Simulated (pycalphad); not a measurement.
All values are pycalphad results on the COST 507 light-alloy database (1999) (1 atm), not direct measurements. No gas phase is included, though pure Mg would boil below 1650 K. These are 1990s assessments: newer ones move some temperatures and phases. The system is extrapolated from its subsystems; higher-order compounds may be missing. Kinetics are ignored, which matters at the lower temperatures.

# Mg-1.05Cu-15.68Cr (at.%): equilibrium cooling sequence

```json
[
 {"T (K)": "912.5", "phases above": "bcc + liquid", "phases below": "bcc + hcp + liquid"},
 {"T (K)": "759.7", "phases above": "bcc + hcp + liquid", "phases below": "bcc + CUMG2 + hcp"}
]
```

Changes were sought between steps of 50 K, so a narrower field can be missed. At the top of the range, 1650 K, the alloy is not yet fully liquid: it holds liquid + bcc.

Database names, with the compositions (at.%) that they take in these runs: CUMG2: Mg 67 Cu 33.
